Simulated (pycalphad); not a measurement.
CALPHAD calculation (pycalphad, COST 507 light-alloy database (1999)), 1 atm. The data set is of 1999 and partly superseded. Phase fractions are per mole of atoms.

Task: Give the equilibrium state of Ti-16.1Al (wt.%) at 1400 K.

Result: HCP_A3, fraction 0.513, with 15.4 Al wt.%; ALM_D019, fraction 0.487, with 16.8 Al wt.%.

Database names, with the compositions (at.%) that they take in these runs: ALM_D019: Ti 74 Al 25. HCP_A3 is hcp.
